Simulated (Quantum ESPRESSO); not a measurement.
```xyz
5
Lattice="4.1585 0.0000 0.0000 0.0000 4.9544 0.0000 0.0000 0.0000 4.1585" Properties=species:S:1:pos:R:3 pbc="T T T"
K      2.0792     2.4772     2.0792
Mg     0.0000     0.0000     0.0000
Cl     0.0000     2.4772     0.0000
F      2.0792     0.0000     0.0000
F      0.0000     0.0000     2.0792
```
The cell was made here from a computed Materials Project entry: one of 3 F replaced by Cl, cell and atoms relaxed (PBE without dispersion, pw.x of a modified build of Quantum ESPRESSO, symmetry kept). The parent is KMgF3 in Pm-3m; whether this form has been observed was not checked. The swapped cell is a model, not a known phase. Stability against distortions was not tested.

A lattice sum over point charges, one formal value an element (K +1, Mg +2, F -1, Cl -1), with no Sternheimer factor, costs far less than a self-consistent run. Taken along the main axis of each site's self-consistent tensor, it gives:

```json
[
 {"site": "K (atom 1)", "V along that axis, point charges (a.u.)": "0.003"},
 {"site": "Mg (atom 2)", "V along that axis, point charges (a.u.)": "0.028"},
 {"site": "Cl (atom 3)", "V along that axis, point charges (a.u.)": "0.035"},
 {"site": "F (atoms 4, 5)", "V along that axis, point charges (a.u.)": "0.099"}
]
```

Q: How do the values of the PAW reconstruction of the field gradient on a scalar-relativistic PBE ground state (Quantum ESPRESSO, JTH datasets) compare?

A: 
```
site  Vzz, PAW (a.u.)  PAW over point charges
----  ---------------  ----------------------
K               0.183                       –
Mg              0.135                     4.9
Cl              0.673                      19
F               0.647                     6.5
```
  Cores are frozen. Against all-electron runs on small test molecules, this scheme's |Vzz| missed by +10 % on K, −3 to −9 % on Cl, −6 to +4 % (−29 % in KF) on F. Mg had no test against all-electron runs.
